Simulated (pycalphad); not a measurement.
Computed with pycalphad from the COST 507 light-alloy database (1999), at 1 atm. These are 1990s assessments: newer ones move some temperatures and phases. Kinetics are ignored, which matters at the lower temperatures.

### Question
How does the equilibrium phase assembly of Ti-1.61Mn (at.%) change on cooling from 2150 K to 500 K?

### Answer
```tsv
T (K)	phases above	phases below
1920.3	liquid	bcc + liquid
1893.2	bcc + liquid	bcc
1118.1	bcc	bcc + hcp
827.6	bcc + hcp	ALPHA_TIMN + hcp
```
Changes were sought between steps of 75 K, so a narrower field can be missed.

Database names, with the compositions (at.%) that they take in these runs: ALPHA_TIMN: Ti 50 Mn 50.
